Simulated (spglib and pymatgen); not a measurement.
NaOsO3 in R-3c

```cif
data_Na6O18Os6
_chemical_formula_sum 'Na6 Os6 O18'
_space_group_name_H-M_alt 'R-3c :H'
_space_group_IT_number 167
_space_group_name_Hall '-R 3 2"c'
_cell_length_a 5.38492
_cell_length_b 5.38492
_cell_length_c 13.13409
_cell_angle_alpha 90.000
_cell_angle_beta 90.000
_cell_angle_gamma 120.000
loop_
_atom_site_label
_atom_site_type_symbol
_atom_site_symmetry_multiplicity
_atom_site_Wyckoff_symbol
_atom_site_fract_x
_atom_site_fract_y
_atom_site_fract_z
_atom_site_occupancy
Na1 Na 6 a 0.00000 0.00000 0.25000 1
Os1 Os 6 b 0.00000 0.00000 0.00000 1
O1 O 18 e 0.57828 0.57828 0.25000 1
```

Question: Do the factor-group analysis of the Γ-point phonons.

Answer: Point group -3m, 10 atoms in the primitive cell, 30 modes. Γ = A1g + 3A2g + 4Eg + 2A1u + 4A2u + 6Eu. Acoustic: A2u + Eu. IR active: 3A2u + 5Eu. Raman active: A1g + 4Eg. Silent: 3A2g + 2A1u. (Labels as in phonopy's character tables, standard setting.)

Question: Which tensor components does the point group allow?

Answer: 
```
Item                                                                                                   Value
------------------------  ----------------------------------------------------------------------------------
Point group                                                                                              -3m
Centre of inversion                                                                                      yes
Chiral (Sohncke) group                                                                                    no
Spontaneous polarisation                                                                           forbidden
Dielectric tensor                                                      2 independent; non-zero ε11, ε22, ε33
Piezoelectric tensor                                                                                all zero
Elastic tensor            6 independent; non-zero C11, C12, C13, C14, C22, C23, C24, C33, C44, C55, C56, C66
```

(Cartesian frame: a along x, b in the xy plane; Voigt indices.)

Coordinates from mp-998624 of the Materials Project (computed, not measured). By spglib and pymatgen, symprec 0.01 Å.
